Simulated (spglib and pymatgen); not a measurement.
Space group Pnma (No. 62); a = 7.524 Å, b = 4.054 Å, c = 9.930 Å, α = β = γ = 90.00°

```tsv
atom	site	symmetry	x	y	z
Dy	4c	.m.	0.2315	0.2500	0.3414
Te	4c	.m.	0.0855	0.2500	0.6486
As	4c	.m.	0.0960	0.2500	0.0391
```

Task: How many optical modes are there at Γ, of which symmetry, and which show in IR and Raman spectra?

Result: Point group mmm, 12 atoms in the primitive cell, 36 modes. Γ = 6Ag + 3B1g + 6B2g + 3B3g + 3Au + 6B1u + 3B2u + 6B3u. Acoustic: B1u + B2u + B3u. IR active: 5B1u + 2B2u + 5B3u. Raman active: 6Ag + 3B1g + 6B2g + 3B3g. Silent: 3Au. (Labels as in phonopy's character tables, standard setting.)

The structure is the DFT-relaxed one (GGA, GGA+U or r2SCAN) of Materials Project entry mp-1212803. (spglib and pymatgen; tolerance 0.01 Å.)
